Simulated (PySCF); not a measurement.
Na3, SMILES [Na][Na][Na] (connectivity only; charge and spin as stated), neutral, multiplicity 2.

Geometry: B3LYP-D3(BJ)/def2-TZVP.

The numbers are results of PySCF with TDA-PBE/def2-TZVPD, not measurements.

Vertical excitations. 

### Question
Estimate the UV-visible absorptions. (The exact figures need the calculation; the answer reports its results.)

### Answer

```json
[
 {"state": "root 1", "energy (eV)": "0.71", "λ (nm)": "1747", "f": "0.018", "main pairs": "α HOMO→LUMO 95 %"},
 {"state": "root 2", "energy (eV)": "1.21", "λ (nm)": "1024", "f": "0.000", "main pairs": "α HOMO→LUMO+1 99 %"},
 {"state": "root 3", "energy (eV)": "1.34", "λ (nm)": "928", "f": "0.027", "main pairs": "α HOMO→LUMO+2 55 %, β HOMO→LUMO 43 %"},
 {"state": "root 4", "energy (eV)": "1.37", "λ (nm)": "907", "f": "0.005", "main pairs": "α HOMO−1→LUMO 26 %, α HOMO→LUMO+3 15 %, β HOMO→LUMO+1 58 %"},
 {"state": "root 5", "energy (eV)": "1.63", "λ (nm)": "759", "f": "0.025", "main pairs": "α HOMO→LUMO+3 67 %, α HOMO−1→LUMO 32 %"},
 {"state": "root 6", "energy (eV)": "1.82", "λ (nm)": "683", "f": "0.028", "main pairs": "α HOMO→LUMO+4 34 %, α HOMO−1→LUMO+1 17 %, β HOMO→LUMO+2 48 %"},
 {"state": "root 7", "energy (eV)": "1.86", "λ (nm)": "666", "f": "0.514", "main pairs": "α HOMO→LUMO+5 44 %, α HOMO→LUMO+2 29 %, β HOMO→LUMO 21 %"},
 {"state": "root 8", "energy (eV)": "2.06", "λ (nm)": "603", "f": "0.050", "main pairs": "α HOMO→LUMO+4 56 %, α HOMO−1→LUMO+1 36 %, β HOMO→LUMO+2 7 %"},
 {"state": "root 9", "energy (eV)": "2.23", "λ (nm)": "555", "f": "0.569", "main pairs": "α HOMO→LUMO+5 52 %, α HOMO→LUMO+2 11 %, β HOMO→LUMO 21 %"},
 {"state": "root 10", "energy (eV)": "2.31", "λ (nm)": "537", "f": "0.032", "main pairs": "α HOMO−1→LUMO+2 51 %, β HOMO→LUMO+3 39 %"}
]
```
Unrestricted roots are not spin-pure.
